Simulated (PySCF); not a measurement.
Gas-phase reaction: Ge3H8 → Ge2H6 + GeH2

Method: PySCF energies plus ideal-gas RRHO corrections (1 bar). † marks an energy on the PBE0/def2-TZVP geometry and frequencies. MP2 freezes the core. All species are closed-shell singlets. Ge: all electrons, no relativistic terms. GeH2: computed as isolated molecules; such fragments, hydroxides, amides, oligomers or adducts are transient or little studied in the gas. MP2 isn't extrapolated to the basis-set limit; its ΔH°(298 K) is 203.5 kJ in def2-SVP and 216.5 kJ in def2-TZVPP. The harmonic model lacks anharmonicity and excited electronic states, which grow with temperature; levels with a mode under 35 cm⁻¹ are left out. Internal rotation in Ge3H8, Ge2H6 is treated as a harmonic vibration of one conformer, which makes the entropy rough.

```json
[
 {"level": "M06-2X/def2-TZVP†", "ΔE electronic, kJ": "196", "ΔH°(298 K), kJ": "185", "ΔS°(298 K), J/K": "134", "ΔG°(1200 K), kJ": "33"},
 {"level": "MP2/def2-SVP†", "ΔE electronic, kJ": "215", "ΔH°(298 K), kJ": "203", "ΔS°(298 K), J/K": "134", "ΔG°(1200 K), kJ": "51"},
 {"level": "MP2/def2-TZVPP†", "ΔE electronic, kJ": "228", "ΔH°(298 K), kJ": "216", "ΔS°(298 K), J/K": "134", "ΔG°(1200 K), kJ": "64"},
 {"level": "PBE0/def2-SVP†", "ΔE electronic, kJ": "211", "ΔH°(298 K), kJ": "200", "ΔS°(298 K), J/K": "134", "ΔG°(1200 K), kJ": "48"},
 {"level": "r2SCAN/def2-TZVP†", "ΔE electronic, kJ": "219", "ΔH°(298 K), kJ": "208", "ΔS°(298 K), J/K": "134", "ΔG°(1200 K), kJ": "56"},
 {"level": "ωB97M-V/def2-TZVP†", "ΔE electronic, kJ": "196", "ΔH°(298 K), kJ": "185", "ΔS°(298 K), J/K": "134", "ΔG°(1200 K), kJ": "33"},
 {"level": "ωB97X-V/def2-TZVP†", "ΔE electronic, kJ": "209", "ΔH°(298 K), kJ": "198", "ΔS°(298 K), J/K": "134", "ΔG°(1200 K), kJ": "46"}
]
```
ΔH° is lowest at ωB97M-V/def2-TZVP† and highest at MP2/def2-TZVPP†. No reference value is set beside these.
